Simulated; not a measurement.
Seven cases of atomisation energy of first-row species (electronic energies, kcal/mol); geometries: B3LYP-D3(BJ)/def2-TZVP. The cases were drawn at random from those of this class that have a high level and all functionals, leaving out states under which another spin lies or may lie. Left out are anions, K, Ca, elements past Kr, ionisation of Li, Na and Mg, pi-pi* triplets of linear molecules and other triplets made from a closed-shell parent. Runs that doubt their state, and full CI more than 15 mEh from coupled cluster, are set aside; a case stays where another high level and all functionals remain. AFQMC serves as high level only in triple zeta or larger, with a steady walk, a bar under 0.8 kcal/mol and agreement with other high levels or trials where they ran; where none ran, an unstable determinant or (outside 3d species) a high T1 diagnostic also bars it, so strongly correlated cases are thinned. No case was kept or dropped by the size of a functional's miss. High levels with a bar over 0.5 kcal/mol are left out too, and the seventh case lies inside the range of the six. Affinities count positive where energy is released, gaps as the second state minus the first. r2SCAN is by the program in def2-TZVPD. High levels: P = CCSD(T)/CBS(cc-pVTZ,cc-pVQZ) + [CCSDT(Q) - CCSD(T)]/cc-pVDZ + core + X2C; Q = CCSD(T)/CBS(def2-TZVPP,def2-QZVPP) + [CCSDT(Q) - CCSD(T)]/def2-QZVPP + [FCI - CCSDT(Q)]/def2-SVP. Open shells are spin-unrestricted; no spin-orbit coupling. Correlated methods leave the cores frozen. Rows without X2C or -DK are non-relativistic. CBS(X,Y): correlation extrapolated as X^-3, Hartree-Fock from the larger set. A bracket is a step between two methods taken in the basis named. Functionals run without relativity, which enters their misses. '+ core + X2C': CCSD(T) terms for core correlation (cc-pwCVTZ) and scalar relativity (cc-pVTZ-DK). Full CI freezes restricted core orbitals, also for open shells; the composite that ends in it estimates full CI at the basis-set limit. Where a partner has so few electrons that a lower coupled-cluster level is exact, that level stands in. The restricted determinant of C5H6 (C1=CCC=C1, singlet) is unstable towards broken spin symmetry in at least one set run. The restricted determinant of C5H6 (C#CC(=C)C, singlet) is unstable towards broken spin symmetry in at least one set run. The UHF reference of C2HO2 (O=[C]C=O, doublet) is spin-contaminated (<S^2> up to 0.10 over the pure value in the sets run). The UHF reference of C2H3O2 ([CH2]C(=O)O, doublet) is spin-contaminated (<S^2> up to 0.06 over the pure value in the sets run).

| case | r2SCAN | level | high level |
|---|---|---|---|
| C2HO2 (SMILES C(=O)[C]=O, doublet) | 552.5 | P | 541.6 |
| C5H6 (cyclopenta-1,3-diene, SMILES C1C=CC=C1) | 1183.9 | P | 1183.0 |
| C4H5N (SMILES C=CCC#N) | 1053.4 | P | 1058.1 |
| LiOH (SMILES [OH][Li]) | 206.9 | Q | 212.1 |
| C3H3NO (SMILES c1ocnc1) | 877.5 | P | 874.8 |
| C5H6 (2-methylbut-1-en-3-yne, SMILES C#CC(=C)C) | 1151.6 | P | 1153.0 |
| C2H3O2 (SMILES [CH2]C(=O)O, doublet) | 705.1 | P | withheld |

**Question.** Fit a straight line from r2SCAN to the high level over the first six rows by least squares, predict the seventh, and compare with the calculation.

**Answer.** Means: r2SCAN 837.63, high level 837.10. Sxx = 745746, Sxy = 746608, slope 1.0012, intercept -1.54 kcal/mol; residual standard deviation 6.6 kcal/mol. Seventh row: 1.0012·(705.1) -1.54 = 704.4 kcal/mol. The calculation gave 698.5 kcal/mol: the line differs from it by +5.9, r2SCAN itself by +6.6.
